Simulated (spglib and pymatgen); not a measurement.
Space group Fm-3m (No. 225); a = b = c = 8.5006 Å, α = β = γ = 90.00°

```
atom  site  symmetry       x       y       z
----  ----  --------  ------  ------  ------
Ba      8c      -43m  0.2500  0.2500  0.2500
Ca      4a      m-3m  0.0000  0.0000  0.0000
Mo      4b      m-3m  0.5000  0.5000  0.5000
O      24e      4m.m  0.0000  0.0000  0.2702
```

Do the factor-group analysis of the Γ-point phonons.

Point group m-3m, 10 atoms in the primitive cell, 30 modes. Γ = A1g + Eg + T1g + 2T2g + 5T1u + T2u. Acoustic: T1u. IR active: 4T1u. Raman active: A1g + Eg + 2T2g. Silent: T1g + T2u. (Labels as in phonopy's character tables, standard setting.)

The structure is the DFT-relaxed one (GGA, GGA+U or r2SCAN) of Materials Project entry mp-19403. Worked out with spglib and pymatgen to 0.01 Å.
